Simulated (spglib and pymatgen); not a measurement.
Li(TiTe₂)₅: a form to analyse

An unreduced description of a crystal follows.

```xyz
16
Lattice="-9.9401 4.5725 8.4014 -3.2926 -3.4177 8.4014 -3.3124 4.5725 8.4014" Properties=species:S:1:pos:R:3 pbc="T T T"
Li   -11.3740     2.9296    14.5467
Te    -6.9788     2.6859    10.3192
Te    -5.8472     0.3966    13.7153
Te   -12.4578     4.0787    20.4575
Te   -10.2535     3.5973    11.9620
Te    -3.6634    -0.0444     5.2764
Te    -5.8291    -1.3992    10.3728
Te   -10.2731     5.4627    15.3781
Te   -12.4945     2.2619    17.1314
Te    -3.6625     1.7806     8.6358
Te    -9.1445     1.3312    15.4155
Ti    -4.7948     4.1721     9.5060
Ti    -8.0329     5.1048    11.1859
Ti   -11.3533     6.0008    12.8431
Ti    -8.1021     3.2761     7.8488
Ti    -4.7576     2.3522     6.1452
```

### Question
Reduce this cell to its standard setting and name the space group.

### Answer
Triclinic, point group -1, Pearson symbol aP16; the primitive cell holds 16 atoms. Sites, in one of the equivalent choices of origin:

Space group P-1 (No. 2); a = 6.6277 Å, b = 7.9901 Å, c = 9.6491 Å, α = 110.69°, β = 109.95°, γ = 90.14°

| atom | site | symmetry | x | y | z |
|---|---|---|---|---|---|
| Li | 1c | -1 | 0.0000 | 0.5000 | 0.0000 |
| Ti | 2i | 1 | 0.6943 | 0.3989 | 0.4000 |
| Ti | 1d | -1 | 0.5000 | 0.0000 | 0.0000 |
| Ti | 2i | 1 | 0.0967 | 0.2024 | 0.2028 |
| Te | 2i | 1 | 0.3873 | 0.3442 | 0.1034 |
| Te | 2i | 1 | 0.8127 | 0.0553 | 0.2964 |
| Te | 2i | 1 | 0.0161 | 0.4520 | 0.6924 |
| Te | 2i | 1 | 0.2163 | 0.8594 | 0.0990 |
| Te | 2i | 1 | 0.4124 | 0.2543 | 0.4968 |

Coordinates from mp-1222772 of the Materials Project (computed, not measured). (spglib and pymatgen; tolerance 0.01 Å.)
